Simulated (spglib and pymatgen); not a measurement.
Space group Pm-3m (No. 221); a = b = c = 4.793 Å, α = β = γ = 90.00°

| atom | site | symmetry | x | y | z |
|---|---|---|---|---|---|
| Y | 3c | 4/mm.m | 0.0000 | 0.5000 | 0.5000 |
| Al | 1a | m-3m | 0.0000 | 0.0000 | 0.0000 |

Q: Do the factor-group analysis of the Γ-point phonons.

A: Point group m-3m, 4 atoms in the primitive cell, 12 modes. Γ = 3T1u + T2u. Acoustic: T1u. IR active: 2T1u. Raman active: none. Silent: T2u. (Labels as in phonopy's character tables, standard setting.)

The structure is the DFT-relaxed one (GGA, GGA+U or r2SCAN) of Materials Project entry mp-30338. By spglib and pymatgen, symprec 0.01 Å.
